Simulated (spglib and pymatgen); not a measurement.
# Lu2MgGe2: one structure

Lu₂MgGe₂: tetragonal, a = 7.1027 Å, b = 7.1027 Å, c = 4.1322 Å, α = 90.00°, β = 90.00°, γ = 90.00°.

Problem. Give the spacings of the planes (133) and (122) and the angle between them.

Solution. d(133) = 1.174 Å, d(122) = 1.732 Å, angle between normals 4.6°; both lie in the zone [0 1 -1].

Problem. Compute d for (121) and (320) and their interplanar angle.

Solution. d(121) = 2.518 Å, d(320) = 1.970 Å, angle between normals 46.5°; both lie in the zone [-2 3 -4].

Problem. Compute d for (110) and (-2 3 2) and their interplanar angle.

Solution. d(110) = 5.022 Å, d(-2 3 2) = 1.426 Å, angle between normals 81.8°; both lie in the zone [2 -2 5].

Coordinates from mp-865129 of the Materials Project (computed, not measured). By spglib and pymatgen, symprec 0.01 Å.
